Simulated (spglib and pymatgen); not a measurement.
Space group I-4m2 (No. 119); a = b = 5.1328 Å, c = 12.3042 Å, α = β = γ = 90.00°

```csv
atom,site,symmetry,x,y,z
Ba,2a,-4m2,0.0000,0.0000,0.0000
Tl,2d,-4m2,0.5000,0.0000,0.2500
In,4e,2mm.,0.0000,0.0000,0.3827
In,2c,-4m2,0.0000,0.5000,0.2500
```

Question: Decompose the zone-centre vibrations into irreducible representations and say which are IR or Raman active.

Answer: Point group -42m, 5 atoms in the primitive cell, 15 modes. Γ = A1 + 4B2 + 5E. Acoustic: B2 + E. IR active: 3B2 + 4E. Raman active: A1 + 3B2 + 4E. Silent: none. (Labels as in phonopy's character tables, standard setting.)

The structure is the DFT-relaxed one (GGA, GGA+U or r2SCAN) of Materials Project entry mp-1227390. Analysis: spglib and pymatgen, 0.01 Å.
